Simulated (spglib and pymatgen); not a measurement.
# RbCrF6 structure problem

Space group R-3, hexagonal axes (No. 148); a = 7.4148 Å, b = 7.4148 Å, c = 7.4086 Å, α = 90.00°, β = 90.00°, γ = 120.00°

| atom | site | symmetry | x | y | z |
|---|---|---|---|---|---|
| Rb | 3a | -3. | 0.0000 | 0.0000 | 0.0000 |
| Cr | 3b | -3. | 0.0000 | 0.0000 | 0.5000 |
| F | 18f | 1 | 0.2193 | 0.1557 | 0.3618 |

Question: List the spots of the zero-order Laue zone for the beam along [011].

Answer: one of each Friedel pair, out to 0.90 1/Å (kinematic intensities, thin crystal, no double diffraction; above 0.5 % of the strongest):

| hkl | g (1/Å) | d (Å) | I (%) |
|---|---|---|---|
| 0 1 -1 | 0.206 | 4.852 | 0.6 |
| 0 2 -2 | 0.412 | 2.426 | 13 |
| 3 -1 1 | 0.434 | 2.306 | 2.5 |
| 300 | 0.467 | 2.140 | 10 |
| 3 -2 2 | 0.493 | 2.030 | 100 |
| 3 -3 3 | 0.618 | 1.617 | 6.9 |
| 3 2 -2 | 0.731 | 1.369 | 15 |
| 3 -4 4 | 0.779 | 1.284 | 6.8 |
| 0 4 -4 | 0.824 | 1.213 | 12 |
| 6 -2 2 | 0.867 | 1.153 | 5.3 |
| 6 -1 1 | 0.878 | 1.140 | 1.2 |
| 6 -3 3 | 0.905 | 1.105 | 2.6 |
| 3 3 -3 | 0.905 | 1.105 | 2.6 |

Coordinates from mp-554311 of the Materials Project (computed, not measured). By spglib and pymatgen, symprec 0.01 Å.
